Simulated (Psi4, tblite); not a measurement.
Approach curve of the dimer C4H4S ··· COS (SMILES c1ccsc1 and O=C=S). Monomers: optimised at B3LYP-D3(BJ) (def2-TZVP), held rigid. Orientation: a higher rigid-body minimum at GFN2-xTB. R is the distance of the centres of mass, along which the second monomer moves.

Geometry at R = 4.54 Å (first 9 atoms: monomer A):
```
12

C      0.4784    -0.8605    -0.1564
C     -0.8831    -0.4539    -0.0921
C     -1.0192     0.8817     0.1558
S      0.5086     1.6522     0.3126
C      1.3447     0.1753     0.0439
H      0.7976    -1.8755    -0.3430
H     -1.7208    -1.1232    -0.2239
H     -1.9280     1.4519     0.2544
H      2.4218     0.1520     0.0486
O     -2.0981     3.9848     1.0057
C     -1.1380     4.5828     1.2421
S      0.1599     5.3913     1.5619
```

- GFN2-xTB (tblite)
- SAPT0/jun-cc-pVDZ, frozen core (Psi4)

Interaction energies in kcal/mol; the last columns give the difference from SAPT0:

```csv
R / Å,GFN2-xTB,SAPT0/jun-cc-pVDZ,GFN2-xTB − SAPT0/jun-cc-pVDZ
3.92,1.61,5.82,-4.21
4.17,-1.06,0.85,-1.91
4.38,-1.75,-0.72,-1.03
4.54,-1.85,-1.16,-0.68
4.76,-1.74,-1.29,-0.45
4.95,-1.56,-1.20,-0.36
5.27,-1.23,-0.95,-0.28
5.55,-0.97,-0.74,-0.23
6.02,-0.63,-0.47,-0.16
6.72,-0.33,-0.25,-0.08
7.71,-0.15,-0.12,-0.03
9.00,-0.06,-0.05,-0.01
```

GFN2-xTB is furthest from SAPT0/jun-cc-pVDZ at 3.92 (-4.21 kcal/mol, below); its mean absolute difference over the points is 0.79 kcal/mol.
